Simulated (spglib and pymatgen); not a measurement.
Simulated powder pattern, Co Kα, λ = 1.79026 Å (kinematic, ideal powder, no thermal factors, no anomalous dispersion; the 14 strongest lines at most, above 1 %, up to 2θ = 90°):

```tsv
2θ (°)	I/Imax (%)
19.23	15
38.83	53
39.03	100
39.10	48
39.11	99
56.16	26
56.41	25
56.60	25
70.39	24
70.55	24
70.74	24
70.76	24
70.90	23
70.94	24
```

Q: To which candidate does the pattern belong?
A. PrMn7O12, R-3, hexagonal axes (No. 148), a = b = 10.7502 Å, c = 6.5599 Å, α = β = 90.00°, γ = 120.00°
B. PrMn7O12, C2/m (No. 12), a = 10.7010 Å, b = 7.5526 Å, c = 7.5761 Å, α = γ = 90.00°, β = 134.70°
C. PrMnO3, Pnma (No. 62), a = 5.5753 Å, b = 7.7825 Å, c = 5.4793 Å, α = β = γ = 90.00°

A: B, PrMn7O12, C2/m (No. 12), a = 10.7010 Å, b = 7.5526 Å, c = 7.5761 Å, α = γ = 90.00°, β = 134.70°

Other candidates: PrMn7O12, DFT-relaxed, Materials Project mp-1205396; PrMnO3, DFT-relaxed, Materials Project mp-22564.

Structure: Materials Project mp-1188985, relaxed with DFT. By spglib and pymatgen, symprec 0.01 Å.
